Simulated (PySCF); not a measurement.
Gas-phase reaction: 3 TiCl4 + 6 OH ⇌ 2 TiCl4.H2O + TiCl2(OH)2 + 2 ClO

Energies from PySCF, thermal terms from the rigid-rotor harmonic-oscillator model, ideal gas at 1 bar. † marks an energy on the PBE0/def2-TZVP geometry and frequencies; other levels use their own. 6-31G* has spherical d functions here. Open shells (unrestricted): OH (multiplicity 2, electronic degeneracy 4), ClO (multiplicity 2, electronic degeneracy 4); the rest are closed-shell singlets. Spin-orbit splitting is ignored; it lowers the true energy and changes the entropy of OH, ClO. B3LYP is the form with VWN-RPA correlation. Adducts (TiCl4.H2O) have no counterpoise correction, and HF, PBE, BLYP, B3LYP and PBE0 lack dispersion. TiCl4.H2O, TiCl2(OH)2: computed as isolated molecules; such fragments, hydroxides, amides, oligomers or adducts are transient or little studied in the gas. The harmonic model lacks anharmonicity and excited electronic states, which grow with temperature; levels with a mode under 35 cm⁻¹ are left out. Soft modes under 120 cm⁻¹ make the harmonic entropy rough for TiCl4, TiCl4.H2O, TiCl2(OH)2.

ΔH° and ΔS° at 298 K: B3LYP/6-31G* -838 kJ, -473 J/K; M06-2X/def2-TZVP† -860 kJ, -476 J/K; PBE/def2-TZVP† -916 kJ, -476 J/K; PBE0/def2-QZVP† -799 kJ, -476 J/K; PBE0/def2-TZVP -804 kJ, -476 J/K; r2SCAN/def2-TZVP† -812 kJ, -476 J/K.

**Question.** With the heat capacities included, give log10 K (1 bar) at 800, 1000, 1200, 2000, 2500 K from B3LYP/6-31G*, M06-2X/def2-TZVP†, PBE/def2-TZVP†, PBE0/def2-QZVP†, PBE0/def2-TZVP, r2SCAN/def2-TZVP†.

**Answer.** 
```csv
T (K),B3LYP/6-31G*,M06-2X/def2-TZVP†,PBE/def2-TZVP†,PBE0/def2-QZVP†,PBE0/def2-TZVP,r2SCAN/def2-TZVP†
800,30.2,31.5,35.1,27.5,27.8,28.4
1000,19.4,20.4,23.3,17.2,17.5,17.9
1200,12.3,13.1,15.6,10.5,10.7,11.1
2000,-1.6,-1.2,0.3,-2.8,-2.6,-2.4
2500,-5.6,-5.3,-4.1,-6.6,-6.5,-6.3
```
